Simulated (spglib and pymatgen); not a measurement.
# CeRhPb in P-62m

Space group P-62m (No. 189); a = b = 7.7239 Å, c = 4.0264 Å, α = β = 90.00°, γ = 120.00°

```tsv
atom	site	symmetry	x	y	z
Ce	3g	m2m	0.4109	0.4109	0.5000
Rh	1b	-62m	0.0000	0.0000	0.5000
Rh	2c	-6..	0.3333	0.6667	0.0000
Pb	3f	m2m	0.0000	0.2579	0.0000
```

How many optical modes are there at Γ, of which symmetry, and which show in IR and Raman spectra?

Point group -6m2, 9 atoms in the primitive cell, 27 modes. Γ = 2A1' + 2A2' + 7E' + A1'' + 4A2'' + 2E''. Acoustic: E' + A2''. IR active: 6E' + 3A2''. Raman active: 2A1' + 6E' + 2E''. Silent: 2A2' + A1''. (Labels as in phonopy's character tables, standard setting.)

The structure is the DFT-relaxed one (GGA, GGA+U or r2SCAN) of Materials Project entry mp-1079682. Worked out with spglib and pymatgen to 0.01 Å.
